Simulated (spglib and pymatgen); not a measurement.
Simulated powder pattern, Fe Kα, λ = 1.93735 Å (kinematic, ideal powder, no thermal factors, no anomalous dispersion; the 14 strongest lines at most, above 1 %, up to 2θ = 90°):

```json
[
 {"2θ (°)": "18.88", "I/Imax (%)": "84"},
 {"2θ (°)": "21.83", "I/Imax (%)": "46"},
 {"2θ (°)": "31.07", "I/Imax (%)": "51"},
 {"2θ (°)": "36.61", "I/Imax (%)": "48"},
 {"2θ (°)": "38.29", "I/Imax (%)": "38"},
 {"2θ (°)": "44.51", "I/Imax (%)": "100"},
 {"2θ (°)": "48.75", "I/Imax (%)": "21"},
 {"2θ (°)": "50.10", "I/Imax (%)": "21"},
 {"2θ (°)": "55.27", "I/Imax (%)": "22"},
 {"2θ (°)": "58.94", "I/Imax (%)": "18"},
 {"2θ (°)": "64.77", "I/Imax (%)": "61"},
 {"2θ (°)": "68.13", "I/Imax (%)": "17"},
 {"2θ (°)": "77.82", "I/Imax (%)": "10"},
 {"2θ (°)": "81.99", "I/Imax (%)": "21"}
]
```

### Question
To which candidate does the pattern belong?
A. K2InCuCl6, Fm-3m (No. 225), a = b = c = 10.1743 Å, α = β = γ = 90.00°
B. K2InAgCl6, Fm-3m (No. 225), a = b = c = 10.4969 Å, α = β = γ = 90.00°
C. K2LiInCl6, Fm-3m (No. 225), a = b = c = 10.2305 Å, α = β = γ = 90.00°
D. Cs2LiInCl6, Fm-3m (No. 225), a = b = c = 10.4936 Å, α = β = γ = 90.00°

### Answer
C, K2LiInCl6, Fm-3m (No. 225), a = b = c = 10.2305 Å, α = β = γ = 90.00°

Other candidates: K2InAgCl6, DFT-relaxed, Materials Project mp-1110874; Cs2LiInCl6, DFT-relaxed, Materials Project mp-1113017; K2InCuCl6, DFT-relaxed, Materials Project mp-1112383.

Coordinates from mp-1111672 of the Materials Project (computed, not measured). By spglib and pymatgen, symprec 0.01 Å.
